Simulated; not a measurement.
Run on CdS (P6_3mc, 4 atoms in the cell): relaxation of cell and atoms.

Method: PBEsol, default PAW files made with PBE (plane waves).

The change in words: atoms on their sites; basis.ecutwfc: 30.9 Ry → 21.7 Ry; relax: default → cell and atoms. Reference geometry:
```
CdS
1.0
    2.07621    -3.59610     0.00000
    2.07621     3.59610     0.00000
    0.00000     0.00000     6.74016
Cd S
2 2
Direct
  0.66667   0.33333   0.50742
  0.33333   0.66667   0.00000
  0.66667   0.33333   0.87700
  0.33333   0.66667   0.37700
```

Reference input (self-consistent single point, DFT, PBEsol, plane waves, default PAW files made with PBE): basis.ecutwfc = 30.9 Ry; kpoints.mp_grid.grid = 7 7 4; hamiltonian.xc = pbesol; hamiltonian.pseudopotentials = {kind: paw} (the program's default PAW files); scf.occupations.method = fermi_dirac; scf.occupations.width = 0.0015 Ry. This run's input differs from it in these lines:

Input for the program:
```diff
@@ -6,8 +6,8 @@
   atoms:
-    - { symbol: Cd, position: [0.66666700, 0.33333300, 0.50741800] }
-    - { symbol: Cd, position: [0.33333300, 0.66666700, 0.00000000] }
-    - { symbol: S, position: [0.66666700, 0.33333300, 0.87700000] }
-    - { symbol: S, position: [0.33333300, 0.66666700, 0.37700000] }
+    - { symbol: Cd, position: [0.66666667, 0.33333333, 0.50000000] }
+    - { symbol: Cd, position: [0.33333333, 0.66666667, 0.00000000] }
+    - { symbol: S, position: [0.66666667, 0.33333333, 0.87700000] }
+    - { symbol: S, position: [0.33333333, 0.66666667, 0.37700000] }
 basis:
-  ecutwfc: 30.9 Ry
+  ecutwfc: 21.7 Ry
 kpoints:
@@ -23,2 +23,4 @@
     width: 0.0015 Ry
+relax:
+  cell: {}
 output:
```

Output (repeated stretches shortened):

```
   [... SCF lines of the steps left out ...]
relax step   1: F+E_penalty+E_count = -18140.09524280 eV  Δ(F+E_penalty+E_count) = +0.000e0 eV  max|allowed force component| = 3.245e-3 eV/Å  Δτ_max = 0.0000 Å  P = -0.991 GPa  Ω = 100.648 Å³  (7 SCF iters, dr2 threshold 1.00e-7 eV, accepted)
relax step   2: F+E_penalty+E_count = -18140.16227752 eV  Δ(F+E_penalty+E_count) = -6.703e-2 eV  max|allowed force component| = 9.542e-4 eV/Å  Δτ_max = 0.0007 Å  P = +0.944 GPa  Ω = 98.897 Å³  energy of the carried Pulay correction = +6.672e-2 eV  [...]
   [... lines left out ...]
relax step  10: F+E_penalty+E_count = -18140.10085965 eV  Δ(F+E_penalty+E_count) = -2.682e-3 eV  max|allowed force component| = 5.132e-4 eV/Å  Δτ_max = 0.0001 Å  P = -0.002 GPa  Ω = 98.965 Å³  energy of the carried Pulay correction = +2.670e-3 eV  [...]
relax step  11: F+E_penalty+E_count = -18140.09797894 eV  Δ(F+E_penalty+E_count) = +2.881e-3 eV  max|allowed force component| = 5.854e-4 eV/Å  Δτ_max = 0.0000 Å  P = -0.010 GPa  Ω = 98.965 Å³  stress off target by 1.14e-2 GPa  SCF on the basis [...]
basis re-selected at this cell: Δ(F+E_penalty+E_count) = +2.881e-3 eV, ΔP = -0.008 GPa vs the last step
the relaxation is at rest under the 12 symmetry operations that the run kept from its start: a minimum is not shown …
Free energy (F): -18140.097979 eV
Internal energy: -18140.097979 eV  (E = F + TS)
E sigma→0 (E₀):  -18140.097979 eV
Fermi energy:    7.392643 eV
--- Forces (eV/Å), atoms counted from 1 ---
  atom   1  Cd    -0.00000000     0.00000000     0.00058499
  atom   2  Cd    -0.00000000    -0.00000000     0.00058499
   [... lines left out ...]
  cell:  # Å, volume = 98.9653 Å³
   [... lines left out ...]
  atoms:
    - { symbol: Cd, position: [0.6666666666666665, 0.3333333333333333, 0.5002134064824978] }
    - { symbol: Cd, position: [0.3333333333333333, 0.6666666666666665, 0.00021340648249773574] }
    - { symbol: S, position: [0.6666666666666665, 0.3333333333333333, 0.8767865935175023] }
    - { symbol: S, position: [0.3333333333333333, 0.6666666666666665, 0.37678659351750227] }
```

The run converged. 

Summary of the result:
- Free energy E − TS (on the zero of these files) = -18140.0980 eV
- Top of the valence band (on the code's own zero) = 6.84 eV
- Gap on the k-point mesh = 1.10 eV
- Pressure = -0.01 GPa
- Final cell = a = b = 4.126 Å, c = 6.712 Å, α = β = 90.00°, γ = 120.00°
- Final volume per atom = 24.74 Å³
- Relaxation steps = 11

The starting cell has typed, rounded lattice constants, without a prior relaxation at this level. Its lattice was rescaled by up to half a per cent. The relaxation keeps the symmetry of its start, so its end need not be a minimum. The program's pressure includes its estimate of the finite-basis (Pulay) stress. Without the estimate this run gives -6.20 GPa. The cutoff lies below the one recommended for these files.
